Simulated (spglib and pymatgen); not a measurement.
Simulated powder pattern, Co Kα, λ = 1.79026 Å (kinematic, ideal powder, no thermal factors, no anomalous dispersion; the 14 strongest lines at most, above 1 %, up to 2θ = 90°):

```
2θ (°)  I/Imax (%)
------  ----------
27.44           19
28.52           35
30.60           49
31.56           23
40.56           75
41.12           20
41.78          100
44.03           25
46.46           38
46.97           20
47.09           20
52.44           34
70.47           21
79.98           17
```

Q: Which structure gives this pattern?
A. Tm2AlSi2, Immm (No. 71), a = 4.0439 Å, b = 5.6095 Å, c = 8.5437 Å, α = β = γ = 90.00°
B. Tm(SiPt)2, I4/mmm (No. 139), a = b = 4.1291 Å, c = 9.8352 Å, α = β = γ = 90.00°
C. Tm3FeSi3, C2/m (No. 12), a = 10.2993 Å, b = 4.0978 Å, c = 13.2849 Å, α = γ = 90.00°, β = 111.20°
D. Tm3Fe2Si3, Cmcm (No. 63), a = 4.0518 Å, b = 10.3828 Å, c = 13.4461 Å, α = β = γ = 90.00°

A: D, Tm3Fe2Si3, Cmcm (No. 63), a = 4.0518 Å, b = 10.3828 Å, c = 13.4461 Å, α = β = γ = 90.00°

Other candidates: Tm3FeSi3, DFT-relaxed, Materials Project mp-12838; Tm2AlSi2, DFT-relaxed, Materials Project mp-10530; Tm(SiPt)2, DFT-relaxed, Materials Project mp-7108.

Coordinates from mp-1207959 of the Materials Project (computed, not measured). Worked out with spglib and pymatgen to 0.01 Å.
